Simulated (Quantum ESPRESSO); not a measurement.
## Quadrupole interaction in Rb$_{3}$SbCl$_{6}$

```
Rb3Cl6Sb
1.0
    0.00000     5.70080     5.70080
    5.70080     0.00000     5.70080
    5.70080     5.70080     0.00000
Rb Sb Cl
3 1 6
Cartesian
  8.55120   8.55120   8.55120
  2.85040   2.85040   2.85040
  5.70080   5.70080   5.70080
  0.00000   0.00000   0.00000
  2.63879   5.70080   5.70080
  8.76281   5.70080   5.70080
  5.70080   2.63879   5.70080
  5.70080   8.76281   5.70080
  5.70080   5.70080   2.63879
  5.70080   5.70080   8.76281
```
Geometry: a computed entry of the Materials Project; it was not checked against measured cells. It is Rb3SbCl6 in Fm-3m; whether this form has been observed was not checked. Stability against distortions was not tested.

Convention: |Vzz| is the largest principal value, η_Q = (Vxx − Vyy)/Vzz, |C_Q| = |eQVzz/h|. Cores are frozen. Against all-electron runs on small test molecules, this scheme's |Vzz| missed by −3 to −9 % on Cl.

Quadrupole moments taken as inputs (sizes, barn, from the tables of PySCF and pymatgen): ⁸⁵Rb 0.276, ¹²¹Sb 0.543, ³⁵Cl 0.0817.

Problem. What do the calculations give at each independent site (field gradients by a PBE PAW density (pw.x of a modified build of Quantum ESPRESSO, JTH datasets) with the all-electron reconstruction of Petrilli and co-workers, 25 Ha, k-mesh 4×4×4 through Γ)?

Solution. 
| site | site symmetry | Vzz (10²¹ V/m²) | η_Q | ∣C_Q∣ (MHz) |
|---|---|---|---|---|
| Rb1 (atoms 1, 2) | -43m | 0 | – | 0 (⁸⁵Rb) |
| Rb2 (atom 3) | m-3m | 0 | – | 0 (⁸⁵Rb) |
| Sb (atom 4) | m-3m | 0 | – | 0 (¹²¹Sb) |
| Cl (atoms 5, 6, 7, 8, 9, 10) | 4mm | 8.85 | 0.00 | 17.5 (³⁵Cl) |
